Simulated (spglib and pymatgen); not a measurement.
```cif
data_Hf4Ru2V6
_chemical_formula_sum 'Hf4 V6 Ru2'
_space_group_name_H-M_alt 'P63/mmc'
_space_group_IT_number 194
_space_group_name_Hall '-P 6c 2c'
_cell_length_a 5.21955
_cell_length_b 5.21955
_cell_length_c 8.18409
_cell_angle_alpha 90.000
_cell_angle_beta 90.000
_cell_angle_gamma 120.000
loop_
_atom_site_label
_atom_site_type_symbol
_atom_site_symmetry_multiplicity
_atom_site_Wyckoff_symbol
_atom_site_fract_x
_atom_site_fract_y
_atom_site_fract_z
_atom_site_occupancy
Hf1 Hf 4 f 0.33333 0.66667 0.06059 1
V1 V 6 h 0.33988 0.16994 0.25000 1
Ru1 Ru 2 a 0.00000 0.00000 0.00000 1
```

Question: Do the factor-group analysis of the Γ-point phonons.

Answer: Point group 6/mmm, 12 atoms in the primitive cell, 36 modes. Γ = 2A1g + A2g + 2B1g + 2E1g + 3E2g + 3A2u + B1u + 3B2u + 4E1u + 3E2u. Acoustic: A2u + E1u. IR active: 2A2u + 3E1u. Raman active: 2A1g + 2E1g + 3E2g. Silent: A2g + 2B1g + B1u + 3B2u + 3E2u. (Labels as in phonopy's character tables, standard setting.)

Coordinates from mp-1224435 of the Materials Project (computed, not measured). Analysis: spglib and pymatgen, 0.01 Å.
